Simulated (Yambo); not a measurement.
**Optical response of KYO$_{2}$ at +1 % isotropic strain**

```
KYO2
1.0
    1.73464     1.00149     6.20539
   -1.73464     1.00149     6.20539
    0.00000    -2.00299     6.20539
O K Y
2 1 1
Cartesian
  0.00000   0.00000   4.24588
  0.00000   0.00000  14.37030
  0.00000   0.00000   0.00000
  0.00000   0.00000   9.30809
```

Yambo, RPA with local fields on PBEsol bands; 8×8×8 mesh, 51 bands, 4 Ry local-field block, 0.2 eV broadening; field along x.

```
E (eV)  Im ε   Re ε  Im ε, independent particles
------  ----  -----  ---------------------------
0.0     0.00   3.69                         0.00
0.6     0.01   3.70                         0.01
1.2     0.02   3.76                         0.03
1.9     0.04   3.86                         0.05
2.5     0.07   4.03                         0.07
3.1     0.11   4.30                         0.12
3.8     0.25   4.79                         0.28
4.4     0.99   5.47                         1.12
5.0     2.36   5.34                         2.69
5.6     3.12   4.66                         3.42
6.2     3.28   3.63                         3.42
6.9     2.98   3.21                         2.98
7.5     3.20   3.44                         3.20
8.1     4.48   2.89                         4.57
8.8     4.49   2.18                         4.65
9.4     4.07   0.55                         4.23
10.0    3.37   0.14                         3.62
10.6    3.10  -0.18                         3.21
11.2    2.25  -0.79                         2.25
11.9    1.16  -0.42                         1.19
12.5    0.71   0.01                         0.74
13.1    0.59   0.45                         0.64
13.8    0.57   0.84                         0.61
14.4    0.79   1.09                         0.86
15.0    0.84   0.97                         0.90
15.6    0.95   1.11                         1.09
16.2    1.15   1.00                         1.47
16.9    1.03   0.73                         1.36
17.5    0.86   0.93                         1.31
18.1    0.95   0.82                         1.45
18.8    0.90   0.84                         1.50
19.4    0.82   0.70                         1.38
20.0    0.61   0.81                         1.33
```

Peak heights and small wiggles depend on the k mesh. Convergence of the RPA response with its 8×8×8 mesh was not tested. No excitonic effects at this level.

Geometry strained from the cell relaxed with PBEsol, atoms relaxed again.

The structure is a Materials Project entry; no match was found in the copy of COD used, and its stability was not checked.
